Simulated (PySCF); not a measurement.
Gas-phase reaction: 3 CH3SiHCl2 + 5 CH2 ⇌ 2 (CH3)3SiCl + CCl4 + H2CSiH2

Computed with PySCF (xtb for GFN2) and rigid-rotor harmonic-oscillator thermochemistry at 1 bar. † marks an energy on the PBE0/def2-TZVP geometry and frequencies; other levels use their own. 6-31G* has spherical d functions here. Open shells (unrestricted): CH2 (multiplicity 3); the rest are closed-shell singlets. GFN2 has no spin-polarisation term. B3LYP is the form with VWN-RPA correlation. H2CSiH2: computed as isolated molecules; such fragments, hydroxides, amides, oligomers or adducts are transient or little studied in the gas. The harmonic model lacks anharmonicity and excited electronic states, which grow with temperature; levels with a mode under 35 cm⁻¹ are left out. Internal rotation in CH3SiHCl2, (CH3)3SiCl is treated as a harmonic vibration of one conformer, which makes the entropy rough.

ΔH° and ΔS° at 298 K: B3LYP/6-31G* -1361 kJ, -686 J/K; B3LYP/def2-TZVP† -1309 kJ, -686 J/K; BLYP/def2-TZVP† -1331 kJ, -686 J/K; GFN2-xTB -2061 kJ, -666 J/K; HF/6-31G* -593 kJ, -695 J/K.

Q: With the heat capacities included, give log10 K (1 bar) at 800, 1000, 1200, 1400, 1600 K from B3LYP/6-31G*, B3LYP/def2-TZVP†, BLYP/def2-TZVP†, GFN2-xTB, HF/6-31G*.

A: 
```csv
T (K),B3LYP/6-31G*,B3LYP/def2-TZVP†,BLYP/def2-TZVP†,GFN2-xTB,HF/6-31G*
800,52.8,49.4,50.9,99.4,2.1
1000,35.1,32.4,33.5,72.5,-5.7
1200,23.3,21.1,22.1,54.7,-10.7
1400,15.0,13.1,13.9,41.9,-14.3
1600,8.8,7.1,7.9,32.5,-16.9
```
